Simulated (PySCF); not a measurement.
Gas-phase reaction: 2 vinylsilane = ethylsilane + H₃SiCCH

Method: PySCF energies plus ideal-gas RRHO corrections (1 bar). † marks an energy on the PBE0/def2-TZVP geometry and frequencies; other levels use their own. CCSD(T) freezes the core. 6-31G* has spherical d functions here. All species are closed-shell singlets. CCSD(T) isn't extrapolated to the basis-set limit; its ΔH°(298 K) is 15.9 kJ in def2-SVP and 13.6 kJ in def2-TZVPP. The harmonic model lacks anharmonicity and excited electronic states, which grow with temperature; levels with a mode under 35 cm⁻¹ are left out. Internal rotation in vinylsilane, ethylsilane is treated as a harmonic vibration of one conformer, which makes the entropy rough.

ΔH° and ΔS° at 298 K: BLYP/def2-TZVP† 22 kJ, -6 J/K; CCSD(T)/def2-SVP† 16 kJ, -6 J/K; CCSD(T)/def2-TZVPP† 14 kJ, -6 J/K; HF/6-31G* 17 kJ, -7 J/K; HF/def2-TZVP† 20 kJ, -6 J/K; M06-2X/def2-TZVP† 11 kJ, -6 J/K.

Q: With the heat capacities included, give log10 K (1 bar) at 1000, 1400, 1600, 2000, 2500 K from BLYP/def2-TZVP†, CCSD(T)/def2-SVP†, CCSD(T)/def2-TZVPP†, HF/6-31G*, HF/def2-TZVP†, M06-2X/def2-TZVP†.

A: 
```tsv
T (K)	BLYP/def2-TZVP†	CCSD(T)/def2-SVP†	CCSD(T)/def2-TZVPP†	HF/6-31G*	HF/def2-TZVP†	M06-2X/def2-TZVP†
1000	-1.4	-1.1	-1.0	-1.2	-1.3	-0.9
1400	-1.1	-0.9	-0.8	-0.9	-1.0	-0.7
1600	-1.0	-0.8	-0.7	-0.8	-0.9	-0.6
2000	-0.8	-0.7	-0.6	-0.7	-0.8	-0.5
2500	-0.7	-0.6	-0.5	-0.6	-0.7	-0.5
```
